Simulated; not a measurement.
# A self-consistent single point of BeI₂ (R3m, 3 atoms in the cell) with the unnamed code

Method of the run: PBE (plane waves, PAW; the unnamed code).

Input:

Input for the unnamed code:
```yaml
crystal:
  lattice:
    - [1.59482900, 0.92077500, 6.17494000]
    - [-1.59482900, 0.92077500, 6.17494000]
    - [0.00000000, -1.84155000, 6.17494000]
  atoms:
    - { symbol: Be, position: [0.00000000, 0.00000000, 0.00000000] }
    - { symbol: I, position: [0.75230000, 0.75230000, 0.75230000] }
    - { symbol: I, position: [0.58100000, 0.58100000, 0.58100000] }
kpoints:
  mp_grid: { grid: [10, 10, 10] }
hamiltonian:
  xc: pbe
  pseudopotentials: { kind: paw }
scf:
  occupations: { method: gaussian, width: 0.2 }
output:
  forces: true
  eigenvalues: true
  stress: true
```

Log, with long lists cut:

```
WARN basis.ecutwfc = 420 eV, the default
WARN dft: RAYON_NUM_THREADS=1 ignored (pool sized by the plan → 1); use --threads N
basis.fft_grid_basis auto: the FFT boxes are laid along the combinations [[1, 0, -1], [0, 1, -1], [0, 0, 1]] of the cell's own vectors, 3.190, 3.190 and 6.444 …
Pseudopotentials: kind: paw
Pseudopotential: Be, paw, valence charge 2
Pseudopotential: I, paw, valence charge 17
Crystal: 3 atoms, lattice volume = 54.407 Å³
Basis set: ecut = 420 eV, 1071 PW (Γ), FFT grids on a1−a3, a2−a3, a3, exchange–correlation on 48×48×90 points (8 copies of the dense FFT grid, shifted against one another)
Bands: 22, of which v1, the nominal top of the filled ones, is band 18 counted from 1 (17 counted from 0)
Symmetry: 6 space group operations
Space group: R3m (ITA 160), of the structure as read, at distance tolerance 3.8e-5 Å
k-points: 116 of 1000 (time reversal used)
Initial density: superposition of atomic densities (neutral atoms: chi_scale 0, normalization atom), corrected by the library's trained network
Initial wavefunctions: pseudopotential atomic-orbital guess
Eigensolver: davidson
Functional: x = pbe(κ = 0.804, μ = 0.2195149727645171), c = pbe(β = 0.06672455060314922)
SCF iter   1: F=—  HF=-15115.696266 eV  |F-HF|=—  |Δ(HF+E_count)|=         —  Δρ=3.38e-3  dr2=1.16e-2  ethr=1.77e-3  ⟨swp⟩=6.5  Hψ=13016  notcnv=0
all-band conjugate gradients solve this SCF's bands
preconditioner: auto → Kerker (q_TF=auto, 2.547 Å⁻¹)
SCF iter   2: F=—  HF=-15115.695718 eV  |F-HF|=—  |Δ(HF+E_count)|=   5.48e-4  Δρ=2.10e-3  dr2=3.28e-3  ethr=3.22e-5  ⟨swp⟩=1.1  Hψ=3492  notcnv=0
SCF iter   3: F=—  HF=-15115.695720 eV  |F-HF|=—  |Δ(HF+E_count)|=   2.05e-6  Δρ=6.71e-4  dr2=9.64e-4  ethr=9.12e-6  ⟨swp⟩=2.1  Hψ=3299  notcnv=0
SCF iter   4: F=—  HF=-15115.695580 eV  |F-HF|=—  |Δ(HF+E_count)|=   1.40e-4  Δρ=3.18e-4  dr2=2.16e-4  ethr=2.68e-6  ⟨swp⟩=1.6  Hψ=2733  notcnv=0
SCF iter   5: F=—  HF=-15115.695553 eV  |F-HF|=—  |Δ(HF+E_count)|=   2.68e-5  Δρ=1.10e-4  dr2=1.96e-5  ethr=6.01e-7  ⟨swp⟩=2.0  Hψ=3055  notcnv=0
SCF iter   6: F=—  HF=-15115.695526 eV  |F-HF|=—  |Δ(HF+E_count)|=   2.68e-5  Δρ=2.59e-5  dr2=7.49e-7  ethr=5.44e-8  ⟨swp⟩=2.0  Hψ=3132  notcnv=0
SCF iter   7: F=-15115.695526 eV  HF=-15115.695526 eV  |F-HF|=8.36e-9  |Δ(HF+E_count)|=   1.36e-7  Δρ=5.26e-6  dr2=1.15e-8  ethr=2.78e-10  ⟨swp⟩=4.6  Hψ=11076  notcnv=0
SCF 1 converged in 7 iterations: F = -15115.695526 eV  dr2 = 1.15e-8
SCF converged after 7 iterations
Free energy (F): -15115.695526 eV
Harris-Foulkes:  -15115.695526 eV  (|F-HF|=8.36e-9)
Internal energy: -15115.681132 eV  (E = F + TS)
E sigma→0 (E₀):  -15115.688329 eV
Entropy (-TS):   -0.014395 eV (-4.798 meV/atom)
Fermi energy:    15.071668 eV
--- Per-component energies (eV) ---
  E_band       = -505.980499
  E_kinetic    = 414.581318
  E_local      = -2915.683686  (includes V_loc(G=0)·N_el)
  E_nonlocal   = -176.743950
  E_hartree    = 1645.625974
  E_xc         = -282.692678
  E_vxc        = -287.295247  (∫ρ·V_xc dr)
  E_paw        = -9690.986386  (= ΣΔE_a)
  E_vpaw       = -832.092380  (= ΣTr[D̂ρ^β])
  E_aug_tail   = -0.000011  (compensation charges beyond the density's cutoff)
  E_ewald      = -4109.781712
  E_smearing   = -0.014395  (= −TS)
  E_closure    = 0.000000  (closes the sum)
  Σ components = -15115.695526   (vs F -15115.695526, Δ=0.00e0)
--- Forces (eV/Å), atoms counted from 1 ---
  atom   1  Be     0.00000000     0.00000000    -0.02096332
  atom   2  I     -0.00000000    -0.00000000     1.23115258
  atom   3  I      0.00000000     0.00000000    -1.21018221
  max |Σ_I F_I| component: 7.05e-6 eV/Å
--- Stress (GPa, compression-positive) ---
       46.421358      -0.000000      -0.000000
       -0.000000      46.421358      -0.000000
       -0.000000      -0.000000      27.692175
  P = ⅓ Tr σ = 40.1783 GPa (401.783 kbar)
  The stress holds the Pulay correction. Without it, at fixed plane waves, as pw.x and ABINIT print it: P = 40.1441 GPa
--- Band table (eV; the first three rows and the last of 116) ---
  k-point 0: bands = ["-31.4633", "-31.4486", "-31.4486", "-31.4478", "-31.4478", "-31.4425", "-31.4309", "-31.4309", "-31.4284", "-31.4284", "-2.6881", "-0.9814", "5.4403", "12.1538", "14.6089", "14.6089", "15.6037", "15.6037", "18.2229", [...]
  k-point 1: bands = ["-31.4617", "-31.4487", "-31.4480", "-31.4456", "-31.4447", "-31.4407", "-31.4324", "-31.4311", "-31.4291", "-31.4287", "-2.5151", "-0.8175", "5.6207", "12.1790", "13.2618", "14.1686", "14.4642", "15.2408", "18.3448", [...]
  k-point 2: bands = ["-31.4591", "-31.4501", "-31.4469", "-31.4380", "-31.4369", "-31.4366", "-31.4345", "-31.4313", "-31.4312", "-31.4292", "-2.0083", "-0.3389", "6.1465", "10.7224", "11.6179", "13.0256", "13.3157", "14.4474", "18.0305", [...]
  k-point 115: bands = ["-31.4607", "-31.4488", "-31.4488", "-31.4477", "-31.4477", "-31.4451", "-31.4333", "-31.4333", "-31.4260", "-31.4260", "-2.1810", "-1.7875", "7.9444", "8.4472", "14.3953", "14.3953", "15.9567", "15.9567", "19.2034", [...]
```

The run converged in 7 iterations.

The starting cell was generated: these elements placed on a structure prototype, without a prior relaxation; it need not be a known phase or ordering of this composition. Spin-orbit coupling is off. With a pressure of about 40 GPa the cell is away from its equilibrium volume at this level. Forces in this geometry exceed 1 eV/Å. The unnamed code's pressure includes its estimate of the finite-basis (Pulay) stress. The run gives no clean gap (levels at the Fermi energy touch, overlap or are partly filled at this smearing), which alone does not show that the compound is a metal.
